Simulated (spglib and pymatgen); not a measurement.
**BaCu2Ge3H2O10 structure problem**

Space group Cmcm (No. 63); a = 5.648 Å, b = 11.241 Å, c = 13.832 Å, α = 90.00°, β = 90.00°, γ = 90.00°

```csv
atom,site,symmetry,x,y,z
Ba,4c,m2m,0.0000,0.6611,0.2500
Cu,8d,-1,0.2500,0.2500,0.0000
Ge,8f,m..,0.0000,0.0302,0.6228
Ge,4b,2/m..,0.0000,0.5000,0.0000
H,8f,m..,0.0000,0.3044,0.1907
O,8f,m..,0.0000,0.1828,0.5883
O,8f,m..,0.0000,0.3464,0.0549
O,16h,1,0.2591,0.0513,0.0934
O,4c,m2m,0.0000,0.0411,0.7500
O,4c,m2m,0.0000,0.2538,0.2500
```

Primitive lattice vectors (Å):
```
 2.8239  -5.6204   0.0000
 2.8239   5.6204   0.0000
 0.0000   0.0000  13.8317
```

Q: Compute the reciprocal basis b1, b2, b3 (a_i·b_j = 2π δ_ij).

A: rows in 1/Å:
```
 1.1125  -0.5590   0.0000
 1.1125   0.5590   0.0000
 0.0000   0.0000   0.4543
```

Zone volume 0.5650 Å⁻³.

Q: How many irreducible k-points remain of a Γ-centred 5×5×2 mesh, with time reversal?

A: 18 of 50.

Coordinates from mp-1200513 of the Materials Project (computed, not measured). By spglib and pymatgen, symprec 0.01 Å.
